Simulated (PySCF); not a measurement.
Gas-phase reaction: SiHF₂ + HO₂ = SiF₂(OH)₂

Method: PySCF energies plus ideal-gas RRHO corrections (1 bar). † marks an energy on the PBE0/def2-TZVP geometry and frequencies; other levels use their own. Open shells (unrestricted): SiHF₂ (multiplicity 2), HO₂ (multiplicity 2); the rest are closed-shell singlets. SiHF₂, SiF₂(OH)₂: computed as isolated molecules; such fragments, hydroxides, amides, oligomers or adducts are transient or little studied in the gas.

PBE0/def2-TZVP gives ΔH°(298 K) = -844 kJ.

### Question
What do ωB97X-V/def2-TZVP†, PBE/def2-TZVP†, ωB97M-V/def2-TZVP† give?

### Answer
ωB97X-V/def2-TZVP†: -864 kJ; PBE/def2-TZVP†: -809 kJ; ωB97M-V/def2-TZVP†: -885 kJ. For scale, ΔH°(298 K) is -844 kJ at this level, -885 kJ at ωB97M-V/def2-TZVP†, and runs from -946 to -777 kJ over the 20 levels computed († marks an energy on the PBE0/def2-TZVP geometry).
